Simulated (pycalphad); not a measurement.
All values are pycalphad results on the COST 507 light-alloy database (1999) (1 atm), not direct measurements. The data set is of 1999 and partly superseded. Amounts are mole fractions of atoms.

Problem. Give the equilibrium state of Al-96.91Ta (wt.%) at 2750 K.

Solution. liquid, fraction 0.670, with 95.4 Ta wt.%; bcc, fraction 0.330, with 99.40 Ta wt.%.

Problem. Give the equilibrium state of Al-96.91Ta (wt.%) at 2075 K.

Solution. bcc, fraction 0.552, with 98.5 Ta wt.%; SIGMA, fraction 0.448, with 94.6 Ta wt.%.

Database names, with the compositions (at.%) that they take in these runs: SIGMA: Ta 72 Al 27.
